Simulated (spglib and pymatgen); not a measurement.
An unreduced description of a crystal follows.

```
Sr(LuS2)2
1.0
  -11.90187     3.90364     0.00000
   11.90187     0.00000   -14.07597
  -11.90187    -3.90364    14.07597
Lu S Sr
8 16 4
Direct
  0.05414   0.13276   0.25489
  0.25294   0.03036   0.45369
  0.56321   0.13060   0.76396
  0.68733   0.25472   0.38808
  0.90859   0.19724   0.60934
  0.41766   0.19508   0.11841
  0.21886   0.29748   0.91961
  0.78447   0.07312   0.98522
  0.13797   0.84372   0.83872
  0.08251   0.23280   0.78326
  0.47844   0.87229   0.67919
  0.74715   0.84900   0.44790
  0.36423   0.37531   0.06498
  0.89949   0.65368   0.60024
  0.99336   0.45555   0.69411
  0.72465   0.47884   0.92540
  0.69811   0.54307   0.39886
  0.04678   0.50897   0.24753
  0.42502   0.81887   0.12577
  0.10757   0.95253   0.30832
  0.77369   0.78477   0.97444
  0.33383   0.48412   0.53458
  0.57231   0.67416   0.77306
  0.38929   0.09504   0.59004
  0.64021   0.98239   0.34096
  0.83159   0.34545   0.03234
  0.31189   0.82575   0.01264
  0.15991   0.50209   0.36066
```

What is the symmetry of this crystal? Give space group, standard cell and sites.

Orthorhombic, point group mmm, Pearson symbol oP28; the primitive cell holds 28 atoms. Sites, in one of the equivalent choices of origin:

Space group Pnma (No. 62); a = 11.902 Å, b = 3.904 Å, c = 14.076 Å, α = β = γ = 90.00°

| atom | site | symmetry | x | y | z |
|---|---|---|---|---|---|
| Sr | 4c | .m. | 0.2401 | 0.7500 | 0.3358 |
| Lu | 4c | .m. | 0.0621 | 0.7500 | 0.1106 |
| Lu | 4c | .m. | 0.4176 | 0.2500 | 0.0994 |
| S | 4c | .m. | 0.2047 | 0.2500 | 0.1669 |
| S | 4c | .m. | 0.1257 | 0.2500 | 0.4723 |
| S | 4c | .m. | 0.0267 | 0.2500 | 0.7158 |
| S | 4c | .m. | 0.4126 | 0.2500 | 0.4238 |

The structure is the DFT-relaxed one (GGA, GGA+U or r2SCAN) of Materials Project entry mp-1192751. Worked out with spglib and pymatgen to 0.01 Å.
